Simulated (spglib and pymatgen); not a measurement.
```
CELL_PARAMETERS angstrom
      6.97765     0.00000     0.00000
      0.00000     7.43367     0.00000
     -5.32296     0.00000     6.98878
ATOMIC_POSITIONS crystal
  Pb 0.18774 0.64802 0.28428
  Pb 0.81226 0.35198 0.71572
  Pb 0.81226 0.14802 0.21572
  Pb 0.18774 0.85198 0.78428
  Se 0.68653 0.66430 0.30474
  Se 0.31347 0.33570 0.69526
  Se 0.31347 0.16430 0.19526
  Se 0.68653 0.83570 0.80474
  O  0.40648 0.70833 0.11817
  O  0.59352 0.29167 0.88183
  O  0.59352 0.20833 0.38183
  O  0.40648 0.79167 0.61817
  O  0.65570 0.60880 0.47298
  O  0.34430 0.39120 0.52702
  O  0.34430 0.10880 0.02702
  O  0.65570 0.89120 0.97298
  O  0.81217 0.99590 0.76249
  O  0.18783 0.00410 0.23751
  O  0.18783 0.49590 0.73751
  O  0.81217 0.50410 0.26249
  O  0.86710 0.65783 0.88245
  O  0.13290 0.34217 0.11755
  O  0.13290 0.15783 0.61755
  O  0.86710 0.84217 0.38245
```

### Question
Write the same structure as an XYZ file.

### Answer

```xyz
24
Lattice="6.9776 0.0000 0.0000 0.0000 7.4337 0.0000 -5.3230 0.0000 6.9888" Properties=species:S:1:pos:R:3 pbc="T T T"
Pb    -0.2032     4.8172     1.9868
Pb     1.8579     2.6165     5.0020
Pb     4.5194     1.1003     1.5076
Pb    -2.8647     6.3333     5.4812
Se     3.1682     4.9382     2.1298
Se    -1.5136     2.4955     4.8590
Se     1.1479     1.2214     1.3646
Se     0.5068     6.2123     5.6241
O      2.2073     5.2655     0.8259
O     -0.5526     2.1682     6.1629
O      2.1089     1.5487     2.6685
O     -0.4542     5.8850     4.3203
O      2.0576     4.5256     3.3056
O     -0.4029     2.9081     3.6832
O      2.2586     0.8088     0.1888
O     -0.6039     6.6249     6.7999
O      1.6083     7.4032     5.3289
O      0.0464     0.0305     1.6599
O     -2.6151     3.6864     5.1543
O      4.2698     3.7473     1.8345
O      1.3531     4.8901     6.1672
O      0.3016     2.5436     0.8215
O     -2.3599     1.1733     4.3159
O      4.0146     6.2604     2.6729
```

The structure is the DFT-relaxed one (GGA, GGA+U or r2SCAN) of Materials Project entry mp-22342. (spglib and pymatgen; tolerance 0.01 Å.)
